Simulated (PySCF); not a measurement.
Gas-phase reaction: 3 SnCl4 + 4 SnF3 → 4 SnCl3 + 3 SnF4

Energies from PySCF, thermal terms from the rigid-rotor harmonic-oscillator model, ideal gas at 1 bar. † marks an energy on the PBE0/def2-TZVP geometry and frequencies. MP2 freezes the core. Open shells (unrestricted): SnF3 (multiplicity 2), SnCl3 (multiplicity 2); the rest are closed-shell singlets. B3LYP is the form with VWN-RPA correlation. Sn: scalar-relativistic def2 core potential, no spin-orbit coupling. SnF3, SnCl3: computed as isolated molecules; such fragments, hydroxides, amides, oligomers or adducts are transient or little studied in the gas. MP2 isn't extrapolated to the basis-set limit; its ΔH°(298 K) is 11.4 kJ in def2-SVP and 12.1 kJ in def2-TZVPP. The harmonic model lacks anharmonicity and excited electronic states, which grow with temperature; levels with a mode under 35 cm⁻¹ are left out. Soft modes under 120 cm⁻¹ make the harmonic entropy rough for SnCl4, SnCl3.

ΔH° and ΔS° at 298 K: B3LYP/def2-TZVP† -9 kJ, 11 J/K; HF/def2-TZVP† -10 kJ, 11 J/K; MP2/def2-TZVPP† 12 kJ, 11 J/K.

Problem. With the heat capacities included, give log10 K (1 bar) at 600, 1000, 1200, 1600, 2500 K from B3LYP/def2-TZVP†, HF/def2-TZVP†, MP2/def2-TZVPP†.

Solution. 
| T (K) | B3LYP/def2-TZVP† | HF/def2-TZVP† | MP2/def2-TZVPP† |
|---|---|---|---|
| 600 | 1.3 | 1.4 | -0.5 |
| 1000 | 1.0 | 1.0 | -0.1 |
| 1200 | 0.9 | 0.9 | 0.0 |
| 1600 | 0.8 | 0.8 | 0.1 |
| 2500 | 0.7 | 0.7 | 0.2 |
